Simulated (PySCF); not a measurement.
Gas-phase reaction: TaOCl3 + 2 Cl ⇌ TaCl5 + O

Method: PySCF energies plus ideal-gas RRHO corrections (1 bar). † marks an energy on the PBE0/def2-TZVP geometry and frequencies. MP2 freezes the core. Open shells (unrestricted): Cl (multiplicity 2, electronic degeneracy 6), O (multiplicity 3, electronic degeneracy 9); the rest are closed-shell singlets. Spin-orbit splitting is ignored; it lowers the true energy and changes the entropy of Cl, O. Ta: scalar-relativistic def2 core potential, no spin-orbit coupling. MP2 isn't extrapolated to the basis-set limit; its ΔH°(298 K) is 64.5 kJ in def2-SVP and 36.3 kJ in def2-TZVPP. The harmonic model lacks anharmonicity and excited electronic states, which grow with temperature; levels with a mode under 35 cm⁻¹ are left out. Soft modes under 120 cm⁻¹ make the harmonic entropy rough for TaOCl3, TaCl5.

ΔH° and ΔS° at 298 K: BLYP/def2-TZVP† 57 kJ, -130 J/K; M06-2X/def2-TZVP† 2 kJ, -130 J/K; MP2/def2-SVP† 64 kJ, -130 J/K; LDA/def2-TZVP† -11 kJ, -130 J/K.

**Question.** With the heat capacities included, give log10 K (1 bar) at 500, 600, 800, 1000, 2500 K from BLYP/def2-TZVP†, M06-2X/def2-TZVP†, MP2/def2-SVP†, LDA/def2-TZVP†.

**Answer.** 
```tsv
T (K)	BLYP/def2-TZVP†	M06-2X/def2-TZVP†	MP2/def2-SVP†	LDA/def2-TZVP†
500	-12.7	-6.9	-13.5	-5.7
600	-11.7	-6.9	-12.3	-5.8
800	-10.4	-6.8	-10.9	-6.0
1000	-9.6	-6.7	-10.0	-6.1
2500	-7.6	-6.4	-7.7	-6.2
```
